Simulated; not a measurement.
# Simulated XPS, UPS and emission spectra of Sr2AlPd2

Wanted: projected DOS of Sr2AlPd2, weighted into photoemission and X-ray emission spectra, at several levels of theory.

Main program and level: unnamed code; DFT, PBEsol, plane-wave PAW, default files, scalar-relativistic, in the first sound run; inputs show where later runs differ.

**1. The structure**

It takes space group Fdd2 (No. 43, orthorhombic). The conventional cell has a = 10.415 Å, b = 15.582 Å, c = 6.044 Å, α = 90.00°, β = 90.00°, γ = 90.00°. Nearest to Pd lie 2 Al at 2.55 to 2.57 Å and 2 Pd at 3.01 Å and 6 Sr at 3.18 to 3.32 Å. Nearest to Sr lie 6 Pd at 3.18 to 3.32 Å and 2 Al at 3.46 to 3.55 Å. Al has 4 Pd at 2.55 to 2.57 Å and 4 Sr at 3.46 to 3.55 Å nearest. Farther neighbours are not listed.

**2. Self-consistent run, DOS and bands**

First the ground state, then the DOS by atom and shell, which the cross sections turn into spectra. The DOS is taken on a denser mesh than the density.

Input file input.yaml:

```yaml
crystal:
  lattice:
    - [0.0, 7.7912, 3.02185]
    - [5.20725, 0.0, 3.02185]
    - [5.20725, 7.7912, 0.0]
  atoms:
    - { symbol: Pd, position: [0.181, 0.259, 0.56358] }
    - { symbol: Pd, position: [0.259, 0.181, 0.99642] }
    - { symbol: Pd, position: [0.25358, 0.68642, 0.991] }
    - { symbol: Pd, position: [0.68642, 0.25358, 0.069] }
    - { symbol: Sr, position: [0.6084, 0.8449, 0.99032] }
    - { symbol: Sr, position: [0.8449, 0.6084, 0.55638] }
    - { symbol: Sr, position: [0.69362, 0.25968, 0.4051] }
    - { symbol: Sr, position: [0.25968, 0.69362, 0.6416] }
    - { symbol: Al, position: [0.25, 0.25, 0.25] }
    - { symbol: Al, position: [0.0, 0.0, 0.0] }
kpoints:
  mp_grid: { grid: [6, 6, 6] }
  band_path:
    path:
      - [[0.0, 0.0, 0.0], [0.0, 0.5, 0.5], [-0.5, 0.5, 0.0], [-0.5, 0.0, -0.5], [0.0, 0.0, 0.0], [-0.371799, -0.371799, 0.0]]
      - [[-0.628201, 0.371799, 0.0], [-0.5, 0.5, 0.0]]
      - [[0.0, 0.5, 0.5], [-0.203416, 0.296584, 0.5]]
      - [[-0.796584, -0.296584, -0.5], [-0.5, 0.0, -0.5]]
      - [[0.0, 0.0, 0.0], [-0.5, 0.0, 0.0]]
    npoints: 10
scf:
  occupations: { method: fermi_dirac, width: 0.05 }
  n_extra_bands: 24
hamiltonian:
  xc: pbesol
  pseudopotentials: { kind: paw }
output:
  forces: true
  stress: true
  dos:
    projected: true
    de: 0.05
    e_range: [-30, 12]
    nscf_kmesh: { grid: [12, 12, 12] }
  fatbands: true
  write_density: true
  write_potential: true
  elf: true
  volumetric_format: npy
```

On the command line:

```sh
dft run input.yaml --threads 4 --pin off --max-ram 8192MiB --backend cpu --events-out ev --progress --plain --runs-dir out
```

Numbers of over 12 decimals in the logs are rounded to 6 here.

Log:

```text
scf.n_extra_bands = 24 over 59 filled bands (N_el = 118.0): the run solves 83 bands
Engine: dft, aarch64-unknown-linux-gnu
Pseudopotentials: kind: paw
Pseudopotential: Pd, paw, valence charge 18, recommended cutoff 420 eV (normal), Pd.paw
Pseudopotential: Sr, paw, valence charge 10, recommended cutoff 420 eV (normal), Sr.paw
Pseudopotential: Al, paw, valence charge 3, recommended cutoff 420 eV (normal), Al.paw
Functional definition: PBEsol
  exchange = pbesol_x
  correlation = pbesol_c
Crystal: 10 atoms, lattice volume = 245.197 Å³
Basis set: ecut = 420 eV, 4773 PW (Γ), exchange–correlation on 120×90×128 points (8 copies of the dense FFT grid, shifted against one another)
Bands: 83, of which v1, the nominal top of the filled ones, is band 59 counted from 1 (58 counted from 0)
Symmetry: 4 space group operations
Space group: Fdd2 (ITA 43), of the structure as read, at distance tolerance 6.3e-5 Å
k-points: 46 of 216 (time reversal used)
Non-local potential: Pd, projectors of the file, l = 0: 2, l = 1: 2, l = 2: 2, l = 3: 1
Non-local potential: Sr, projectors of the file, l = 0: 3, l = 1: 2, l = 2: 2
Non-local potential: Al, projectors of the file, l = 0: 2, l = 1: 2, l = 2: 1
PAW form: soft (Blöchl's): semilocal exchange-correlation on the pseudo side does not see the compensation charge
PAW frozen core: Pd, regenerated for the run's functional, and the local potential with it (the file was generated under x = pbe(κ = 0.804, μ = 0.219515), c = pbe(β = 0.066725))
PAW frozen core: Sr, regenerated for the run's functional, and the local potential with it (the file was generated under x = pbe(κ = 0.804, μ = 0.219515), c = pbe(β = 0.066725))
PAW frozen core: Al, regenerated for the run's functional, and the local potential with it (the file was generated under x = pbe(κ = 0.804, μ = 0.219515), c = pbe(β = 0.066725))
PAW one-centre angular grid: Pd, 590 points (default); XC on 64 Gauss nodes
PAW one-centre angular grid: Sr, 110 points (default); XC on 64 Gauss nodes
PAW one-centre angular grid: Al, 110 points (default); XC on 64 Gauss nodes
Initial density: superposition of atomic densities (neutral atoms: chi_scale 0, normalization atom), corrected by the library's trained network
Initial wavefunctions: pseudopotential atomic-orbital guess
Functional: x = pbesol(κ = 0.804, μ = 0.123457), c = pbesol(β = 0.046)
SCF iter   1: F=—  HF=-42651.028723 eV  |F-HF|=—  |Δ(HF+E_count)|=         —  Δρ=5.16e-3  dr2=7.58e-2  ethr=1.77e-3  ⟨swp⟩=7.6  Hψ=18378  notcnv=0  defer=376
preconditioner: auto → Kerker (q_TF=auto, 2.415 Å⁻¹)  [metal: Δε(μ)=0.017 eV  Ē_g=10.945 eV  σ=0.050 eV  W_gap=0.08  n_scr=66 (ndim 8)  ℏωp=20.9 eV  f_vac=0.000  D(μ)=5.68/eV (n_scr^D=30)]
SCF iter   2: F=—  HF=-42651.023914 eV  |F-HF|=—  |Δ(HF+E_count)|=   4.81e-3  Δρ=3.02e-3  dr2=3.86e-2  ethr=6.43e-5  ⟨swp⟩=2.1  Hψ=5339  notcnv=0  defer=518
SCF iter   3: F=—  HF=-42651.018116 eV  |F-HF|=—  |Δ(HF+E_count)|=   5.80e-3  Δρ=1.48e-3  dr2=5.44e-3  ethr=3.27e-5  ⟨swp⟩=2.0  Hψ=4380  notcnv=0  defer=518
SCF iter   4: F=—  HF=-42651.017295 eV  |F-HF|=—  |Δ(HF+E_count)|=   8.21e-4  Δρ=2.37e-4  dr2=4.80e-4  ethr=4.61e-6  ⟨swp⟩=2.0  Hψ=4255  notcnv=0  defer=518
SCF iter   5: F=—  HF=-42651.017210 eV  |F-HF|=—  |Δ(HF+E_count)|=   8.55e-5  Δρ=9.60e-5  dr2=7.55e-5  ethr=4.07e-7  ⟨swp⟩=2.0  Hψ=4474  notcnv=0  defer=518
SCF iter   6: F=—  HF=-42651.017453 eV  |F-HF|=—  |Δ(HF+E_count)|=   2.43e-4  Δρ=3.76e-5  dr2=9.36e-6  ethr=6.40e-8  ⟨swp⟩=2.0  Hψ=4478  notcnv=0  defer=518
SCF iter   7: F=—  HF=-42651.017451 eV  |F-HF|=—  |Δ(HF+E_count)|=   1.60e-6  Δρ=1.20e-5  dr2=8.25e-7  ethr=7.93e-9  ⟨swp⟩=2.5  Hψ=4513  notcnv=0  defer=518
SCF iter   8: F=—  HF=-42651.017451 eV  |F-HF|=—  |Δ(HF+E_count)|=   1.17e-7  Δρ=5.96e-6  dr2=1.71e-7  ethr=6.99e-10  ⟨swp⟩=2.3  Hψ=4374  notcnv=0  defer=518
SCF iter   9: F=-42651.017451 eV  HF=-42651.017451 eV  |F-HF|=1.02e-8  |Δ(HF+E_count)|=   2.73e-8  Δρ=1.42e-6  dr2=1.15e-8  ethr=8.47e-11  ⟨swp⟩=16.5  Hψ=28138  notcnv=0
SCF 1 converged in 9 iterations: F = -42651.017451 eV  dr2 = 1.15e-8
  greatest PAW one-centre occupation: 0.999 electrons in one spin orbital (limit 2), on the Pd atom at site 3 (counted from 0), in its partial waves of l = 0
NSCF: frozen V_eff on 95 k-points
NSCF: frozen V_eff on 280 k-points
SCF converged after 9 iterations
Free energy (F): -42651.017451 eV
Harris-Foulkes:  -42651.017451 eV  (|F-HF|=1.02e-8)
Internal energy: -42650.970674 eV  (E = F + TS)
E sigma→0 (E₀):  -42650.994062 eV
Entropy (-TS):   -0.046777 eV (-4.678 meV/atom)
Fermi energy:    10.405260 eV
--- Per-component energies (eV) ---
  E_band       = -1503.551143
  E_kinetic    = 3086.482341
  E_local      = -14615.607383  (includes V_loc(G=0)·N_el)
  E_nonlocal   = 1710.870462
  E_hartree    = 5680.534133
  E_xc         = -1435.666881
  E_vxc        = -1548.279083  (∫ρ·V_xc dr)
  E_paw        = -26229.186782  (= ΣΔE_a)
  E_vpaw       = -1498.100297  (= ΣTr[D̂ρ^β])
  E_aug_tail   = 0.000830  (compensation charges beyond the density's cutoff)
  E_ewald      = -10850.183159
  E_core_change = 1.785764  (= ΣΔE_core)
  E_smearing   = -0.046777  (= −TS)
  E_closure    = 0.000000  (closes the sum)
  Σ components = -42651.017451   (vs F -42651.017451, Δ=0.00e0)
--- Forces (eV/Å), atoms counted from 1 ---
  atom   1  Pd    -0.03268835    -0.02699907    -0.04242496
  atom   2  Pd     0.03268835     0.02699907    -0.04242496
  atom   3  Pd     0.03268835    -0.02699907    -0.04242496
  atom   4  Pd    -0.03268835     0.02699907    -0.04242496
  atom   5  Sr     0.02492228    -0.01023179    -0.00732020
  atom   6  Sr    -0.02492228     0.01023179    -0.00732020
  atom   7  Sr    -0.02492228    -0.01023179    -0.00732020
  atom   8  Sr     0.02492228     0.01023179    -0.00732020
  atom   9  Al     0.00000000     0.00000000     0.09947839
  atom  10  Al     0.00000000     0.00000000     0.09947839
  max |Σ_I F_I| component: 2.38e-5 eV/Å
--- Stress (GPa, compression-positive) ---
       -1.912234       0.000000       0.000000
        0.000000      -1.215525       0.000000
        0.000000       0.000000      -1.523291
  P = ⅓ Tr σ = -1.5504 GPa (-15.504 kbar)
--- Band table (eV; the first three rows and the last of 46) ---
  k-point 0: bands = [... 55 lower, 9.9522, 10.2087, 10.4971, 10.5262, 10.7953, 10.8269, 11.0445, 11.2104, ... 20 higher]
  k-point 1: bands = [... 55 lower, 9.4832, 9.7148, 10.2570, 10.2966, 10.7035, 11.1718, 11.3149, 11.4916, ... 20 higher]
  k-point 2: bands = [... 55 lower, 8.5570, 9.3766, 9.8099, 10.3497, 10.6275, 10.9906, 11.3307, 11.5395, ... 20 higher]
  k-point 45: bands = [... 55 lower, 7.8648, 9.6232, 9.6232, 10.7929, 10.7929, 11.0507, 11.0507, 11.7402, ... 20 higher]
```

The job ended after 5.6 min (4 threads of Arm Neoverse V1, shared host; peak memory 3 GiB; 22 min of CPU time).

The column dr2 measures how far the density is from self-consistency, as an energy; F and HF (Harris–Foulkes) agree once it is small.

Numbers from this step:

```
free energy                                    : -42651.0175 eV
energy at zero smearing                        : -42650.9941 eV
smearing term TS                               : 0.04678 eV
Fermi energy                                   : 10.41 eV
symmetry operations                            : 4
pressure                                       : -1.550 GPa
zero of energy                                 : Fermi level
share of occupied states in no projected shell : 0.0313 of the occupied states in the window
DOS at the Fermi level                         : 6.066 states/eV/cell
```

Electronic bands along the path, in eV, zero at the Fermi level; # counts the bands kept:

```csv
point,#24,#25,#26,#27,#28,#29,#30,#31
Γ,-0.46,-0.20,0.09,0.12,0.39,0.42,0.64,0.80
halfway,-1.47,-1.00,-0.77,-0.17,0.28,0.56,0.61,1.30
T,-2.24,-1.16,-1.16,-0.01,-0.01,0.11,0.11,1.93
halfway,-2.42,-0.83,-0.83,-0.20,-0.20,0.66,0.66,1.47
Z,-2.54,-0.79,-0.79,0.38,0.38,0.64,0.64,1.33
halfway,-1.72,-0.59,-0.59,0.20,0.20,0.71,0.71,1.24
Y,-1.23,-0.20,-0.20,0.15,0.15,0.69,0.69,0.99
halfway,-0.55,-0.17,-0.08,0.01,0.30,0.50,0.72,0.97
Γ,-0.46,-0.20,0.09,0.12,0.39,0.42,0.64,0.80
halfway,-1.39,-1.09,-0.78,-0.46,0.48,0.80,1.09,1.28
Λ0,-2.30,-1.51,-0.61,-0.43,0.74,1.03,1.04,1.22
jump to Q0,-2.30,-1.51,-0.61,-0.43,0.74,1.03,1.04,1.22
halfway,-2.46,-1.16,-0.59,-0.06,0.61,0.79,0.82,1.23
Z,-2.54,-0.79,-0.79,0.38,0.38,0.64,0.64,1.33
jump to T,-2.24,-1.16,-1.16,-0.01,-0.01,0.11,0.11,1.93
halfway,-2.16,-1.24,-1.24,-0.54,-0.54,0.82,0.82,1.66
G0,-2.00,-1.21,-1.21,-0.53,-0.53,1.10,1.10,1.27
jump to H0,-2.00,-1.21,-1.21,-0.53,-0.53,1.10,1.10,1.27
halfway,-1.51,-0.76,-0.76,-0.08,-0.08,0.82,0.82,1.18
Y,-1.23,-0.20,-0.20,0.15,0.15,0.69,0.69,0.99
jump to Γ,-0.46,-0.20,0.09,0.12,0.39,0.42,0.64,0.80
halfway,-1.40,-0.93,-0.39,-0.08,0.28,0.66,0.89,1.21
L,-2.02,-1.11,-0.46,-0.36,0.28,0.62,0.73,1.08
```

Of the projections kept (Pd d, Sr s, Al s, Al p, not projected), the largest for each band there; the rest of the weight can lie on other orbitals:

| point | #24 | #25 | #26 | #27 | #28 | #29 | #30 | #31 |
| --- | --- | --- | --- | --- | --- | --- | --- | --- |
| Γ | Al p 0.71 | Al p 0.74 | Al p 0.66 | Al p 0.40 | not projected 0.34 | Al p 0.56 | not projected 0.53 | not projected 0.72 |
| T | Pd d 0.41 | Al p 0.42 | Al p 0.42 | Sr s 0.43 | Sr s 0.43 | Al p 0.47 | Al p 0.47 | not projected 0.74 |
| Z | Pd d 0.76 | Al p 0.35 | Al p 0.35 | Al p 0.51 | Al p 0.51 | not projected 0.30 | not projected 0.30 | not projected 0.75 |
| Y | Al p 0.43 | Al p 0.65 | Al p 0.65 | Al p 0.48 | Al p 0.48 | not projected 0.55 | not projected 0.55 | not projected 0.83 |
| Γ | Al p 0.71 | Al p 0.74 | Al p 0.66 | Al p 0.40 | not projected 0.34 | Al p 0.56 | not projected 0.53 | not projected 0.72 |
| Λ0 | Pd d 0.70 | Sr s 0.36 | Al p 0.31 | Al p 0.33 | not projected 0.46 | not projected 0.67 | Al p 0.60 | not projected 0.51 |

The DOS has structure finer than the step of the table below, so its rows give means over 1 eV, whole bins alone (the curve runs from -19.1 to 6.03 eV). Peaks (eV: height): total -17.2: 60.5, -2.8: 42.4, 0.7: 10.5, 5.2: 12.6; Pd 4d -2.8: 39.8; Al 3p -3.7: 3.22, -0.1: 3.28, 0.2: 2.62, 0.7: 2.39; Sr 5s -6.2: 0.697, -3.7: 1.49, -0.6: 0.931, 0.7: 2.10; Al 3s -6.2: 2.57, -5.6: 2.73, -1.9: 0.413, 4.8: 0.361.

* holds the states left over by the projection beside any projected weight of its own, shared among the starred shells. Table of DOS by E, zero at the Fermi level; means over each step; 7 of 10 lines; values in states/eV/cell:

```csv
E (eV),total,Pd 4d,Al 3p,Sr 5s,Al 3s,Pd 5p*,Sr 4d*
-18,3.92,0.0143,0.0395,0.0177,0.00778,2.8e-4,0
-17,20.1,0.0695,0.102,0.0619,0.0173,0.00130,0
-16,0,0,0,0,0,0,0
-15,0,0,0,0,0,0,0
-14,0,0,0,0,0,0,0
-13,0,0,0,0,0,0,0
-12,0,0,0,0,0,0,0
-11,0,0,0,0,0,0,0
-10,0,0,0,0,0,0,0
-9,0,0,0,0,0,0,0
-8,0,0,0,0,0,0,0
-7,0.377,0.0588,0.00785,0.135,0.156,0.00478,0.00440
-6,2.94,0.593,0.114,0.415,1.66,0.0517,0.0438
-5,0.723,0.158,0.0386,0.0437,0.449,0.0139,0.0107
-4,8.18,5.94,1.37,0.513,0.111,0.0874,0.0784
-3,26.0,23.0,1.25,0.860,0.141,0.278,0.264
-2,9.40,7.34,0.878,0.340,0.312,0.234,0.225
-1,3.75,0.785,1.32,0.752,0.219,0.326,0.312
0,4.72,0.692,2.25,0.550,0.106,0.545,0.531
1,7.66,0.439,1.52,1.07,0.134,2.24,2.23
2,8.16,0.245,0.530,0.355,0.0408,3.49,3.49
3,4.25,0.0995,0.179,0.111,0.0160,1.92,1.92
4,5.12,0.0952,0.190,0.212,0.127,2.25,2.25
5,9.59,0.129,0.313,0.459,0.260,4.21,4.21
```

Simulated valence spectra by photon energy, shown to 13 eV, since a deeper line would dwarf them at some energies; the 100 % can be that line's tail at the edge; this run's widths, added to any smearing of the DOS itself: Gaussian 0.35 eV, Lorentzian 0.2 eV plus 0.03 an eV of depth. Table of intensity by binding energy, zero at the Fermi level; values in % of the maximum within 13 eV:

```csv
binding energy (eV),21.2 eV,150 eV,1486.7 eV,2984.3 eV,5950 eV
-1.0,0.618,0.785,0.633,0.667,0.741
-0.5,1.00,1.39,0.969,1.02,1.14
0.0,3.86,6.78,3.17,3.36,3.97
0.5,6.13,10.1,5.19,5.60,6.83
1.0,6.89,10.2,6.39,6.81,8.02
1.5,10.1,12.7,9.96,10.3,11.2
2.0,33.6,35.5,33.5,33.7,34.2
2.5,79.5,80.2,79.2,79.2,79.3
3.0,91.4,91.8,91.6,91.6,91.9
3.5,58.6,61.4,59.0,59.3,60.1
4.0,23.1,25.5,23.3,23.5,24.1
4.5,7.01,8.19,7.17,7.30,7.62
5.0,3.10,4.60,3.45,3.71,4.28
5.5,3.66,7.90,4.61,5.33,6.92
6.0,3.46,7.83,4.48,5.29,7.11
6.5,2.20,4.93,2.91,3.49,4.84
7.0,0.908,1.79,1.20,1.43,1.94
7.5,0.510,0.899,0.691,0.817,1.07
8.0,0.371,0.662,0.540,0.653,0.865
8.5,0.291,0.555,0.467,0.582,0.792
9.0,0.238,0.499,0.429,0.551,0.772
9.5,0.199,0.473,0.410,0.545,0.787
10.0,0.169,0.466,0.408,0.558,0.828
10.5,0.146,0.476,0.418,0.590,0.895
11.0,0.127,0.502,0.443,0.641,0.993
11.5,-,0.546,0.483,0.715,1.13
12.0,-,0.612,0.542,0.819,1.31
12.5,-,0.707,0.626,0.962,1.56
```

Maxima picked by a test of local sharpness, so broad peaks and shoulders can be missing; peaks within 0.45 eV of a curve's cut are left out. Valence peaks, by row:

| photon energy (eV) | binding energy (eV) | height (% of the maximum within 13 eV) | main shell | its share (%) |
| --- | --- | --- | --- | --- |
| 21.2 | 2.8 | 100 | Pd 4d | 98.64 |
| 150 | 17.35 | 90.22 | Sr 4p | 99.32 |
| 150 | 5.65 | 8.302 | Al 3s | 54.02 |
| 150 | 2.8 | 100 | Pd 4d | 95.79 |
| 150 | 0.35 | 10.26 | Al 3p | 38.12 |
| 1487 | 17.35 | 80.04 | Sr 4p | 99.56 |
| 1487 | 2.8 | 100 | Pd 4d | 99.13 |
| 2984 | 17.35 | 129.9 | Sr 4p | 99.7 |
| 2984 | 2.8 | 100 | Pd 4d | 98.68 |
| 5950 | 17.35 | 217.8 | Sr 4p | 99.78 |
| 5950 | 2.8 | 100 | Pd 4d | 97.39 |

The intensity has structure finer than the step of the table below, so its rows give means over 1 eV, whole bins alone (the curve runs from -19.1 to 1.43 eV). Peaks (eV: height): Pd L-beta2 -2.9: 100.0; Al K-beta -3.5: 92.6, -0.5: 100.0; Al K-beta, E along x -3.5: 103, -0.4: 101; Al K-beta, E along y -2.2: 108; Al K-beta, E along z -3.5: 78.8, -0.5: 123.

Shapes are the site's partial DOS without matrix elements, which overweights lines from ligand s bands. Table of intensity by emission energy less the core level's binding energy, zero at the Fermi level; means over each step; values in % of the unpolarised maximum:

```csv
emission energy less the core level's binding energy (eV),Pd L-beta2,Al K-beta,"Al K-beta, E along x","Al K-beta, E along y","Al K-beta, E along z","Al L2,3"
-18,0.942,3.23,3.58,2.51,3.60,0.667
-17,1.07,3.83,4.16,3.10,4.23,0.807
-16,1.14,1.09,1.15,0.954,1.16,0.154
-15,1.25,0.492,0.497,0.489,0.487,0.0867
-14,1.45,0.390,0.378,0.429,0.361,0.0877
-13,1.73,0.391,0.367,0.457,0.343,0.105
-12,2.13,0.438,0.404,0.534,0.372,0.137
-11,2.70,0.529,0.481,0.662,0.438,0.194
-10,3.54,0.679,0.610,0.871,0.550,0.302
-9,4.87,0.938,0.828,1.23,0.744,0.555
-8,7.15,1.48,1.26,2.01,1.16,1.63
-7,11.4,3.51,2.63,5.08,2.79,22.1
-6,19.3,8.59,6.44,13.7,5.62,87.9
-5,35.8,18.9,14.0,32.8,9.91,40.4
-4,69.1,70.2,67.7,92.3,50.5,8.70
-3,96.8,81.5,84.7,94.6,65.3,11.4
-2,76.8,66.4,47.6,103,48.2,20.1
-1,41.0,85.1,70.9,87.3,95.6,15.5
0,21.2,71.6,77.3,45.9,85.1,6.00
```

Sums over each group's atoms; left-over states aren't shared out by site. Site centres, by row:

```
group  element  shell  occupied states  centre of occupied part (eV)  centre up to the window's top (eV)
  Pd1       Pd     5s           0.1621                        -4.073                              -3.467
  Pd1       Pd     4d            38.37                        -2.957                               -2.79
  Sr5       Sr     5s            3.494                        -3.182                             -0.6921
  Sr5       Sr     4p            23.65                        -17.34                              -17.34
  Sr5       Sr     5p           0.2888                        -2.891                              -2.288
  Al9       Al     3s            3.147                        -4.906                              -3.378
  Al9       Al     3p            6.409                        -2.467                             -0.8846
```

Window up to 6.0 eV. Shell moments, by row:

```csv
element,shell,occupied states an atom,centre of occupied part (eV),rms width of occupied part (eV),centre up to the window's top (eV),rms width up to the window's top (eV)
Pd,5s,0.04053,-4.073,2.381,-3.467,2.972
Pd,5p*,0.3227,-1.891,1.599,3.14,2.195
Pd,4d,9.594,-2.957,1.021,-2.79,1.373
Sr,5s,0.8735,-3.182,2.878,-0.6921,3.806
Sr,4p,5.913,-17.34,0.1218,-17.34,0.1218
Sr,5p,0.07221,-2.891,1.562,-2.288,2.149
Al,3s,1.574,-4.906,2.166,-3.378,3.906
Al,3p,3.205,-2.467,2.699,-0.8846,3.127
Sr,4d*,0.3054,-1.829,1.473,3.165,2.159
```

(Part 1 of 4 ends here.)

[Logs are printed without paths, hosts, clocks, repeated set-up lines and the standing remarks that a program may print on its own settings, such as how far it seeks lower states.]

[Hosts, paths, dates, database ids (printed as entryN), source tags and the programs' standing remarks are cut or masked in the printed files.]

[Maps of the electrostatic potential energy from the program leave out the sawtooth potential of an applied field or a dipole correction, so their vacuum need not be flat; work functions include it.]

[Peak lists hold at most the 14 tallest peaks of each spectrum; further lines can be left out.]
